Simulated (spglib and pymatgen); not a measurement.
# Na₂Cu₄S₃: one structure

The cell below is in an arbitrary setting: basis, origin, orientation and order of atoms are not standard.

```yaml
crystal:
  lattice:
    - [7.84630, -2.48635, -0.57140]
    - [15.39576, -3.80695, 2.48382]
    - [1.83160, -9.57284, 5.23984]
  atoms:
    - { symbol: Cu, position: [0.23733, 0.90987, 0.08744] }
    - { symbol: Cu, position: [0.25293, 0.07607, 0.10304] }
    - { symbol: Cu, position: [0.62773, 0.12727, 0.47784] }
    - { symbol: Cu, position: [0.37843, 0.38527, 0.22854] }
    - { symbol: Cu, position: [0.83303, 0.49267, 0.68314] }
    - { symbol: Cu, position: [0.86253, 0.85867, 0.71264] }
    - { symbol: Cu, position: [0.11183, 0.60067, 0.96194] }
    - { symbol: Cu, position: [0.65723, 0.49327, 0.50734] }
    - { symbol: Na, position: [0.90343, 0.16657, 0.75354] }
    - { symbol: Na, position: [0.08823, 0.83717, 0.93834] }
    - { symbol: Na, position: [0.40203, 0.14877, 0.25214] }
    - { symbol: Na, position: [0.58683, 0.81937, 0.43694] }
    - { symbol: S, position: [0.35903, 0.54387, 0.20914] }
    - { symbol: S, position: [0.13123, 0.44207, 0.98134] }
    - { symbol: S, position: [0.47333, 0.73677, 0.32344] }
    - { symbol: S, position: [0.69933, 0.88867, 0.54944] }
    - { symbol: S, position: [0.79093, 0.09727, 0.64104] }
    - { symbol: S, position: [0.01693, 0.24917, 0.86704] }
```

Q: Find the space group, the conventional cell and the occupied Wyckoff positions.

A: Monoclinic, point group 2/m, Pearson symbol mS36; the primitive cell holds 18 atoms. Sites, in one of the equivalent choices of origin:

Space group C2/m (No. 12); a = 16.053 Å, b = 3.821 Å, c = 10.275 Å, α = γ = 90.00°, β = 108.08°

```
atom  site  symmetry       x       y       z
----  ----  --------  ------  ------  ------
Na      4i         m  0.3319  0.5000  0.1583
Na      4i         m  0.3127  0.0000  0.6569
Cu      4i         m  0.4831  0.0000  0.1174
Cu      4i         m  0.0909  0.0000  0.5078
Cu      4i         m  0.0876  0.0000  0.0879
Cu      4i         m  0.4744  0.0000  0.3667
S       4i         m  0.1501  0.5000  0.0458
S       4i         m  0.0280  0.0000  0.2718
S       4i         m  0.3352  0.0000  0.3861
```

The structure is the DFT-relaxed one (GGA, GGA+U or r2SCAN) of Materials Project entry mp-17625. (spglib and pymatgen; tolerance 0.01 Å.)
